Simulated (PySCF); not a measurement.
Gas-phase reaction: 2 B + 3 O = B2O3

Computed with PySCF and rigid-rotor harmonic-oscillator thermochemistry at 1 bar. 'Table' is the NASA 1993 thermochemical table (part measured, part estimated). † marks an energy on the PBE0/def2-TZVP geometry and frequencies; other levels use their own. CCSD(T) freezes the core. 6-31G* has spherical d functions here. Open shells (unrestricted): B (multiplicity 2, electronic degeneracy 6), O (multiplicity 3, electronic degeneracy 9); the rest are closed-shell singlets. Spin-orbit splitting is ignored; it lowers the true energy and changes the entropy of B, O. B3LYP is the form with VWN-RPA correlation. CCSD(T) isn't extrapolated to the basis-set limit; its ΔH°(298 K) is -2608.4 kJ in def2-SVP and -2619.5 kJ in def2-TZVPP. The harmonic model lacks anharmonicity and excited electronic states, which grow with temperature; levels with a mode under 35 cm⁻¹ are left out. Soft modes under 120 cm⁻¹ make the harmonic entropy rough for B2O3. The table's entry may be an old estimate for B2O3 (not checked at source).

ΔH° and ΔS° at 298 K: table -2703 kJ, -506 J/K; B3LYP/6-31G* -2716 kJ, -505 J/K; BLYP/def2-TZVP† -2761 kJ, -507 J/K; CCSD(T)/def2-TZVPP† -2620 kJ, -507 J/K.

Problem. With the heat capacities included, give log10 K at 500, 800, 1400, 2000, 2500 K for each.

Solution. 
```json
[
 {"T (K)": "500", "table": "255.8", "B3LYP/6-31G*": "257.1", "BLYP/def2-TZVP†": "261.8", "CCSD(T)/def2-TZVPP†": "247.0"},
 {"T (K)": "800", "table": "149.5", "B3LYP/6-31G*": "150.4", "BLYP/def2-TZVP†": "153.3", "CCSD(T)/def2-TZVPP†": "144.0"},
 {"T (K)": "1400", "table": "73.5", "B3LYP/6-31G*": "74.0", "BLYP/def2-TZVP†": "75.6", "CCSD(T)/def2-TZVPP†": "70.3"},
 {"T (K)": "2000", "table": "43.0", "B3LYP/6-31G*": "43.5", "BLYP/def2-TZVP†": "44.5", "CCSD(T)/def2-TZVPP†": "40.8"},
 {"T (K)": "2500", "table": "28.8", "B3LYP/6-31G*": "29.2", "BLYP/def2-TZVP†": "30.0", "CCSD(T)/def2-TZVPP†": "27.1"}
]
```
Ten kJ in ΔG° is worth 1.04 decades in K at 500 K and 0.21 at 2500 K. Holding ΔH° and ΔS° at their 298 K values would give 30.0 (table), 30.4 (B3LYP/6-31G*), 31.2 (BLYP/def2-TZVP†) at 2500 K.
